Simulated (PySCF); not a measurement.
BeF, SMILES [Be+][F], charge +1. Heavy atoms are numbered as in [Be+:1][F:2].

Geometry: PBE0-D3(BJ)/def2-TZVPD. The multiplicity is an assumed one; other spin states were not compared.

Computed with PySCF with ωB97X/def2-TZVPD.

Mulliken values depend strongly on the basis, most of all with diffuse functions as here. ESP charges are fitted to the potential on shells at 1.4 to 2.0 van der Waals radii. Atomic charges (e), one atom of each kind:

| atom | meta-Löwdin | ESP fit | Mulliken | IAO |
|---|---|---|---|---|
| Be1 | (withheld) | 1.53 | 0.82 | 1.87 |
| F2 | (withheld) | -0.53 | 0.18 | -0.87 |

**Question.** Fill in the missing entries. (An estimate is asked for; the answer gives what the named calculation found.)

**Answer.** 
- Be1, meta-Löwdin: 1.76
- F2, meta-Löwdin: -0.76
